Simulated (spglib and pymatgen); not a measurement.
**KY(NbCl₃)₆: a form to analyse**

Given:

```yaml
crystal:
  lattice:
    - [4.71343, 2.72130, 8.60895]
    - [-4.71343, 2.72130, 8.60895]
    - [0.00000, -5.44260, 8.60895]
  atoms:
    - { symbol: K, position: [0.22200, 0.22200, 0.22200] }
    - { symbol: Y, position: [0.49853, 0.49853, 0.49853] }
    - { symbol: Nb, position: [0.14990, 0.91310, 0.79860] }
    - { symbol: Nb, position: [0.79860, 0.14990, 0.91310] }
    - { symbol: Nb, position: [0.91310, 0.79860, 0.14990] }
    - { symbol: Nb, position: [0.85060, 0.08580, 0.20220] }
    - { symbol: Nb, position: [0.20220, 0.85060, 0.08580] }
    - { symbol: Nb, position: [0.08580, 0.20220, 0.85060] }
    - { symbol: Cl, position: [0.41620, 0.72530, 0.86090] }
    - { symbol: Cl, position: [0.86090, 0.41620, 0.72530] }
    - { symbol: Cl, position: [0.72530, 0.86090, 0.41620] }
    - { symbol: Cl, position: [0.58320, 0.27550, 0.13910] }
    - { symbol: Cl, position: [0.13910, 0.58320, 0.27550] }
    - { symbol: Cl, position: [0.27550, 0.13910, 0.58320] }
    - { symbol: Cl, position: [0.34360, 0.80760, 0.52740] }
    - { symbol: Cl, position: [0.52740, 0.34360, 0.80760] }
    - { symbol: Cl, position: [0.80760, 0.52740, 0.34360] }
    - { symbol: Cl, position: [0.65740, 0.19490, 0.46930] }
    - { symbol: Cl, position: [0.46930, 0.65740, 0.19490] }
    - { symbol: Cl, position: [0.19490, 0.46930, 0.65740] }
    - { symbol: Cl, position: [0.93830, 0.07390, 0.65980] }
    - { symbol: Cl, position: [0.65980, 0.93830, 0.07390] }
    - { symbol: Cl, position: [0.07390, 0.65980, 0.93830] }
    - { symbol: Cl, position: [0.06240, 0.92530, 0.34050] }
    - { symbol: Cl, position: [0.34050, 0.06240, 0.92530] }
    - { symbol: Cl, position: [0.92530, 0.34050, 0.06240] }
```

**Question.** Reduce this cell to its standard setting and name the space group.

**Answer.** Trigonal, point group 3, Pearson symbol hR26; the primitive cell holds 26 atoms. Sites, in one of the equivalent choices of origin:

Space group R3, hexagonal axes (No. 146); a = b = 9.427 Å, c = 25.827 Å, α = β = 90.00°, γ = 120.00°

```json
[
 {"atom": "K", "site": "3a", "symmetry": "3.", "x": "0.0000", "y": "0.0000", "z": "0.7780"},
 {"atom": "Y", "site": "3a", "symmetry": "3.", "x": "0.0000", "y": "0.0000", "z": "0.5015"},
 {"atom": "Nb", "site": "9b", "symmetry": "1", "x": "0.1553", "y": "0.1960", "z": "0.0461"},
 {"atom": "Nb", "site": "9b", "symmetry": "1", "x": "0.5107", "y": "0.1377", "z": "0.2871"},
 {"atom": "Cl", "site": "9b", "symmetry": "1", "x": "0.2513", "y": "0.0578", "z": "0.3325"},
 {"atom": "Cl", "site": "9b", "symmetry": "1", "x": "0.4161", "y": "0.2762", "z": "0.0007"},
 {"atom": "Cl", "site": "9b", "symmetry": "1", "x": "0.0853", "y": "0.6345", "z": "0.1071"},
 {"atom": "Cl", "site": "9b", "symmetry": "1", "x": "0.1165", "y": "0.4210", "z": "0.2261"},
 {"atom": "Cl", "site": "9b", "symmetry": "1", "x": "0.2309", "y": "0.0476", "z": "0.1093"},
 {"atom": "Cl", "site": "9b", "symmetry": "1", "x": "0.4356", "y": "0.2863", "z": "0.2239"}
]
```

The structure is the DFT-relaxed one (GGA, GGA+U or r2SCAN) of Materials Project entry mp-1223315. By spglib and pymatgen, symprec 0.01 Å.
